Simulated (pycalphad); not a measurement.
## Effect of Zn content in Mg-Zn-Cu

Computed with pycalphad from the COST 507 light-alloy database (1999), at 1 atm. These are 1990s assessments: newer ones move some temperatures and phases. Phase fractions are per mole of atoms.

| alloy | liquidus (°C) | first solid | solidus (°C) | phases at 277 °C |
|---|---|---|---|---|
| Mg-3.542Zn-3.841Cu (wt.%) | 626 | HCP_A3 | 440 | HCP_A3 0.95, LAVES_C15 0.03, CUMG2 0.01 |
| Mg-13.26Zn-3.601Cu (wt.%) | 592 | HCP_A3 | 410 | HCP_A3 0.91, LAVES_C36 0.09 |
| Mg-19.1Zn-3.457Cu (wt.%) | 568 | HCP_A3 | 380 | HCP_A3 0.87, LAVES_C36 0.11, MGZN 0.02 |
| Mg-34.09Zn-3.087Cu (wt.%) | 487 | HCP_A3 | 363 | HCP_A3 0.67, MGZN 0.33 |

Database names, with the compositions (at.%) that they take in these runs: LAVES_C15: Zn 32-45 Mg 33 Cu 22-34; CUMG2: Mg 67 Cu 33; LAVES_C36: Zn 49-54 Mg 33 Cu 13-17; MGZN: Mg 48 Zn 46-48 Cu 4-6. HCP_A3 is hcp.
